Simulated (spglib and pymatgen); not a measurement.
Space group P4/nmm, origin choice 1 (No. 129); a = 4.6520 Å, b = 4.6520 Å, c = 10.3494 Å, α = 90.00°, β = 90.00°, γ = 90.00°

```
atom  site  symmetry       x       y       z
----  ----  --------  ------  ------  ------
Pr      2c       4mm  0.0000  0.5000  0.2307
Ni      2a      -4m2  0.0000  0.0000  0.0000
Ni      2c       4mm  0.5000  0.0000  0.3739
Bi      2b      -4m2  0.5000  0.5000  0.5000
Bi      2c       4mm  0.5000  0.0000  0.1250
```

What layers does a cut along (101) meet, and what is the surface unit cell?

Surface mesh 4.652 Å × 11.347 Å, angle 90.0°, area 52.79 Å². The stacking repeats (up to a lateral shift) every 4.243 Å. Layers (atoms within 0.1 Å grouped), per mesh:

| layer | height (Å) | atoms | gap to next (Å) |
|---|---|---|---|
| 1 | 0.00 | Ni Bi | 0.53 |
| 2 | 0.53 | Ni Bi | 0.98 |
| 3 | 1.51 | Pr | 0.16 |
| 4 | 1.68 | Pr | 0.98 |
| 5 | 2.66 | Bi Ni | 0.53 |
| 6 | 3.19 | Bi Ni | 1.06 |

Coordinates from mp-1080179 of the Materials Project (computed, not measured). Analysis: spglib and pymatgen, 0.01 Å.
